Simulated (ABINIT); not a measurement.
An input for ABINIT 10.8.3 (SiC (F-43m)):

```
acell 3*1.0 Angstrom
rprim 
  -0.000000000000 2.179000000000 2.179000000000
  2.179000000000 -0.000000000000 2.179000000000
  2.179000000000 2.179000000000 -0.000000000000
ntypat 2
znucl 14 6
natom 2
typat 1 2
xred 
  0.000000000000 0.000000000000 0.000000000000
  0.250000000000 0.250000000000 0.250000000000
pp_dirpath "pseudos"
pseudos "Si.upf, C.upf"
ecut 37
ngkpt 6 6 6
nshiftk 1
shiftk 0 0 0
kptopt 1
chksymbreak 0
istwfk *1
occopt 1
irdwfk 1
optdriver 3
nband 69
ecuteps 5.5
inclvkb 2
awtr 1
symchi 1
indata_prefix "in"
outdata_prefix "out"
tmpdata_prefix "tmp"
```

```sh
OMP_NUM_THREADS=1 mpirun -n 4 abinit run.abi > log
```

Estimate wall time and host memory on 4 MPI ranks of Arm Neoverse V1, shared host.

It took 24 s; on shared hardware allow 12 s to 48 s. Peak host memory was 0.61 GiB.

[Paths, hosts, dates, memory and timing lines, banners, echoed tables and standing remarks are left out of the program output.]

[Logs are printed without paths, hosts, clocks, repeated set-up lines and the standing remarks that a program may print on its own settings, such as how far it seeks lower states.]

[Runs of the session that timed out or met a known fault of the program may be left out.]

[Hosts, paths, dates, database ids (printed as entryN), source tags and the programs' standing remarks are cut or masked in the printed files.]

[G0W0 gaps are taken among the corrected bands and points alone; a level outside them can change the order at an edge.]

[Where the unnamed code stands beside ABINIT at settings called matched, ABINIT's density can come from a denser mesh and the files from another edition; pairs whose starting gaps differed by over 0.03 eV were left out, so agreement reads better than it is.]
